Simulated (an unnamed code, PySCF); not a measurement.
System: AlH2 (charge 0, doublet). SMILES: [AlH2]
Geometry from a B3LYP-D3(BJ)/def2-TZVP (unnamed code) optimisation:
```
Al
H 1 1.5996
H 1 1.5996 2 117.93
```
Charge 0, spin multiplicity 2.
A spin state is the lowest found, not a proven ground state.

Wanted: enthalpy of formation at 298 K (from the atomisation energy, B3LYP-D3(BJ)/def2-TZVP harmonic zero-point and thermal terms from PySCF, and the atoms' enthalpies of formation in the G2/97 table; no spin-orbit terms, and no core term in the frozen-core levels), in kcal/mol. Cores are frozen in the correlated levels unless marked. UHF or UKS for open shells. No spin-orbit coupling. No relativistic terms. FCI takes restricted orbitals. The coupled-cluster limit lacks core correlation, which all-electron functionals hold. CBS(X,Y): correlation extrapolated as X^-3; Hartree-Fock from the larger set (for Q and 5 zeta extrapolated as (X+1)exp(-9√X)).

```csv
level,program,enthalpy of formation at 298 K (kcal/mol)
MN15/def2-TZVPD,PySCF,59.6
RPA@PBE/cc-pV(T+d)Z,unnamed code,67.7
```

Problem. Predict the CCSD(T)/CBS(cc-pV(Q+d)Z,cc-pV(5+d)Z) result (unnamed code).

Solution. 62.0 kcal/mol, so RPA@PBE/cc-pV(T+d)Z differs from it by 5.7 kcal/mol.
